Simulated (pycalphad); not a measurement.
An equivalent pycalphad script:

```python
from pycalphad import Database, equilibrium, calculate, variables as v
import numpy as np
db = Database('COST507.tdb')
comps = ['SN', 'AL', 'VA']
phases = ['BCT_A5', 'FCC_A1', 'LIQUID']
eq = equilibrium(db, comps, phases, {v.X('AL'): 0.396, v.T: np.arange(650, 299, -10), v.P: 101325, v.N: 1}, output=['HM', 'SM'])
```

Source of the numbers: pycalphad with the COST 507 light-alloy database (1999); pressure 1 atm. The database dates from 1999; later assessments differ in places, in temperatures and in the compounds included. Phase fractions are per mole of atoms.

Results at three of the temperatures:

```
T = 600.00 K, P = 101325 Pa, N = 1 mol of atoms
G = -29447 J/mol, H = 13593 J/mol, S = 71.73 J/(mol K)  (SER reference)
chemical potentials (J/mol): Sn -35647, Al -19991
phase             fraction      x(Sn)      x(Al)
LIQUID              0.6418     0.9410     0.0590
FCC_A1              0.3582   0.000209     0.9998
```

```
T = 560.00 K, P = 101325 Pa, N = 1 mol of atoms
G = -26628 J/mol, H = 12131 J/mol, S = 69.21 J/(mol K)  (SER reference)
chemical potentials (J/mol): Sn -32176, Al -18166
phase             fraction      x(Sn)      x(Al)
LIQUID              0.6284     0.9611     0.0389
FCC_A1              0.3716   0.000114     0.9999
```

```
T = 430.00 K, P = 101325 Pa, N = 1 mol of atoms
G = -18801 J/mol, H = 3617 J/mol, S = 52.13 J/(mol K)  (SER reference)
chemical potentials (J/mol): Sn -22730, Al -12808
phase             fraction      x(Sn)      x(Al)
BCT_A5              0.6062     0.9963     0.0037
FCC_A1              0.3938    5.1e-06     1.0000
```

Changes of the phase set, refined by bisection:

```csv
T (K),phases above,phases below
502 ± 1,fcc + liquid,bct (Sn) + fcc
```

FCC_A1 is fcc; BCT_A5 is bct (Sn).
